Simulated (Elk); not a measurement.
## How far to go with shifted k-point meshes: AlAs (R3m, 2 atoms in the cell)

```xyz
2
Lattice="0.0000 2.8441 2.8441 2.8441 0.0000 2.8441 2.8441 2.8441 0.0000" Properties=species:S:1:pos:R:3 pbc="T T T"
Al     0.0289     0.0289     0.0289
As     1.4221     1.4221     1.4221
```

Method of the run: PBEsol, all-electron FP-LAPW, Elk's shipped species files, default APW+lo basis run with Elk.

Base settings: xctype = 22; rgkmax = 7; stype = 3; swidth = 0.00183747 Ha; ngridk = 3 3 3.

In this ladder: vkloff = 0.5 0.5 0.5.

Only quantities that move along the ladder and can be compared are tabulated.

Core times come from one kind of shared machine, to one figure; runs under 30 s give none.

The starting cell has typed, rounded lattice constants, without a prior relaxation at this level. Its lattice was rescaled by up to half a per cent. One atom was moved a little off its site on purpose. Values depend on the basis (sphere radii, cutoffs, local orbitals), which need not be converged.

| ngridk | free energy less the last step's (meV/atom) | core time / last (rough) |
|---|---|---|
| 2 2 2 | 56.42 | – |
| 3 3 3 | 5.84 | – |
| 4 4 4 | 1.61 | – |
| 5 5 5 | 0.16 | – |
| 6 6 6 | -0.04 | – |
| 7 7 7 | 0.05 | – |
| 8 8 8 | 0.02 | 0.6 |
| 9 9 9 | -0.05 | 0.6 |
| 10 10 10 | -0.04 | 0.8 |
| 12 12 12 | 0.00 | 1 |

Coarsest ngridk that holds the free energy within 0.5 meV/atom of the last step, with all finer ones: 5 5 5; the step before is off by 1.6 meV/atom.
